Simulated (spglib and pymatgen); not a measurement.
```cif
data_AgCu2O4
_chemical_formula_sum 'Cu2 Ag1 O4'
_space_group_name_H-M_alt 'P-1'
_space_group_IT_number 2
_space_group_name_Hall '-P 1'
_cell_length_a 3.61706
_cell_length_b 4.61255
_cell_length_c 5.24652
_cell_angle_alpha 82.260
_cell_angle_beta 86.684
_cell_angle_gamma 82.571
loop_
_atom_site_label
_atom_site_type_symbol
_atom_site_symmetry_multiplicity
_atom_site_Wyckoff_symbol
_atom_site_fract_x
_atom_site_fract_y
_atom_site_fract_z
_atom_site_occupancy
Cu1 Cu 1 g 0.00000 0.50000 0.50000 1
Cu2 Cu 1 f 0.50000 0.00000 0.50000 1
Ag1 Ag 1 a 0.00000 0.00000 0.00000 1
O1 O 2 i 0.30667 0.25095 0.72847 1
O2 O 2 i 0.17069 0.22176 0.28145 1
```

Task: Compute the powder pattern for Cu Kα radiation (λ = 1.54184 Å).

Result: Simulated powder pattern, Cu Kα, λ = 1.54184 Å (kinematic, ideal powder, no thermal factors, no anomalous dispersion; the 30 strongest lines at most, above 1 %, up to 2θ = 90°):

```
2θ (°)  d (Å)  I/Imax (%)       hkl
------  -----  ----------  --------
17.07   5.194          12     (001)
19.57   4.536          80     (010)
24.34   3.657          42     (011)
24.85   3.584          44     (100)
27.72   3.218          30  (0 -1 1)
29.70   3.008          26     (101)
29.81   2.997          15     (110)
30.89   2.895          22  (-1 0 1)
32.67   2.741          82     (111)
34.53   2.597          48     (002)
36.35   2.471         100  (1 1 -1)
37.31   2.410          52  (-1 1 1)
37.63   2.390          13     (012)
38.74   2.324          67  (1 -1 1)
39.74   2.268          32     (020)
42.12   2.145         9.6     (102)
49.87   1.829          44     (022)
50.97   1.792          19     (200)
57.26   1.609          26  (0 -2 2)
58.28   1.583          18     (113)
61.67   1.504          20     (202)
61.93   1.498          17     (220)
62.72   1.481          18  (-1 1 3)
63.80   1.459          16     (131)
64.37   1.447          15  (-2 0 2)
65.66   1.422          13  (1 -1 3)
70.92   1.329          12  (2 -2 0)
71.14   1.325          10  (-1 3 1)
72.83   1.299          11     (004)
81.50   1.181         8.5     (311)
```

Structure: Materials Project mp-1225882, relaxed with DFT. (spglib and pymatgen; tolerance 0.01 Å.)
